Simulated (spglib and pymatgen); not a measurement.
Simulated powder pattern, Cu Kα, λ = 1.54184 Å (kinematic, ideal powder, no thermal factors, no anomalous dispersion; the 14 strongest lines at most, above 1 %, up to 2θ = 90°):

| 2θ (°) | I/Imax (%) |
|---|---|
| 22.91 | 4.5 |
| 31.85 | 100 |
| 33.39 | 94 |
| 42.32 | 6.3 |
| 46.81 | 35 |
| 51.84 | 9.2 |
| 58.72 | 36 |
| 59.68 | 18 |
| 63.08 | 30 |
| 70.14 | 11 |
| 79.10 | 15 |
| 82.95 | 14 |
| 85.11 | 6.4 |
| 88.62 | 5.9 |

### Question
Pick the candidate that matches the pattern.
A. Yb2Sn, P6₃/mmc (No. 194), a = b = 5.3668 Å, c = 7.0548 Å, α = β = 90.00°, γ = 120.00°
B. YbTl, Pm-3m (No. 221), a = b = c = 3.8599 Å, α = β = γ = 90.00°
C. YbSn, P4/mmm (No. 123), a = b = 3.4757 Å, c = 4.5111 Å, α = β = γ = 90.00°
D. YbSn3, Pm-3m (No. 221), a = b = c = 4.7310 Å, α = β = γ = 90.00°

### Answer
A, Yb2Sn, P6₃/mmc (No. 194), a = b = 5.3668 Å, c = 7.0548 Å, α = β = 90.00°, γ = 120.00°

Other candidates: YbSn3, DFT-relaxed, Materials Project mp-2751; YbSn, DFT-relaxed, Materials Project mp-2806; YbTl, DFT-relaxed, Materials Project mp-11576.

The structure is the DFT-relaxed one (GGA, GGA+U or r2SCAN) of Materials Project entry mp-570050. By spglib and pymatgen, symprec 0.01 Å.
